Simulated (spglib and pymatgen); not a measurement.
**Nd4(SiS4)3: a form to analyse**

The cell below is in an arbitrary setting: basis, origin, orientation and order of atoms are not standard.

```yaml
crystal:
  lattice:
    - [-10.95627, 8.16744, 13.49268]
    - [-14.58760, 6.33399, -15.67948]
    - [0.69390, -4.13041, -10.60295]
  atoms:
    - { symbol: Nd, position: [0.14078, 0.16107, 0.70423] }
    - { symbol: Nd, position: [0.60162, 0.20023, 0.16507] }
    - { symbol: Nd, position: [0.95415, 0.63636, 0.10618] }
    - { symbol: Nd, position: [0.36557, 0.66107, 0.70423] }
    - { symbol: Nd, position: [0.14078, 0.42502, 0.94028] }
    - { symbol: Nd, position: [0.60162, 0.92502, 0.94028] }
    - { symbol: Nd, position: [0.95415, 0.13636, 0.10618] }
    - { symbol: Nd, position: [0.36557, 0.70023, 0.16507] }
    - { symbol: S, position: [0.65372, 0.05434, 0.23726] }
    - { symbol: S, position: [0.92119, 0.28687, 0.50473] }
    - { symbol: S, position: [0.67167, 0.81475, 0.93294] }
    - { symbol: S, position: [0.06339, 0.34873, 0.39896] }
    - { symbol: S, position: [0.51758, 0.44786, 0.04275] }
    - { symbol: S, position: [0.65372, 0.01881, 0.77279] }
    - { symbol: S, position: [0.88480, 0.51120, 0.25272] }
    - { symbol: S, position: [0.88480, 0.33087, 0.93305] }
    - { symbol: S, position: [0.51372, 0.95172, 0.03889] }
    - { symbol: S, position: [0.17004, 0.01120, 0.25272] }
    - { symbol: S, position: [0.32729, 0.45172, 0.03889] }
    - { symbol: S, position: [0.32729, 0.94786, 0.04275] }
    - { symbol: S, position: [0.17004, 0.54563, 0.21829] }
    - { symbol: S, position: [0.38566, 0.78687, 0.50473] }
    - { symbol: S, position: [0.85037, 0.04563, 0.21829] }
    - { symbol: S, position: [0.13769, 0.74045, 0.00724] }
    - { symbol: S, position: [0.51758, 0.76143, 0.22918] }
    - { symbol: S, position: [0.13769, 0.84873, 0.39896] }
    - { symbol: S, position: [0.51372, 0.26143, 0.22918] }
    - { symbol: S, position: [0.85037, 0.83087, 0.93305] }
    - { symbol: S, position: [0.67167, 0.24045, 0.00724] }
    - { symbol: S, position: [0.92119, 0.51881, 0.77279] }
    - { symbol: S, position: [0.38566, 0.55434, 0.23726] }
    - { symbol: S, position: [0.06339, 0.31475, 0.93294] }
    - { symbol: Si, position: [0.28180, 0.16515, 0.54817] }
    - { symbol: Si, position: [0.45372, 0.49323, 0.72009] }
    - { symbol: Si, position: [0.06849, 0.66515, 0.54817] }
    - { symbol: Si, position: [0.28180, 0.27992, 0.93340] }
    - { symbol: Si, position: [0.06849, 0.99323, 0.72009] }
    - { symbol: Si, position: [0.45372, 0.77992, 0.93340] }
```

Q: Find the space group, the conventional cell and the occupied Wyckoff positions.

A: Trigonal, point group 3m, Pearson symbol hR38; the primitive cell holds 38 atoms. Sites, in one of the equivalent choices of origin:

Space group R3c, hexagonal axes (No. 161); a = 19.2042 Å, b = 19.2042 Å, c = 7.9549 Å, α = 90.00°, β = 90.00°, γ = 120.00°

```csv
atom,site,symmetry,x,y,z
Nd,6a,3.,0.0000,0.0000,0.4966
Nd,18b,1,0.4344,0.1048,0.0375
Si,18b,1,0.1995,0.0138,0.1535
S,18b,1,0.2275,0.3808,0.1650
S,18b,1,0.1256,0.0609,0.2460
S,18b,1,0.0836,0.2016,0.0037
S,18b,1,0.0657,0.3988,0.0130
```

Structure: Materials Project mp-1202775, relaxed with DFT. Worked out with spglib and pymatgen to 0.01 Å.
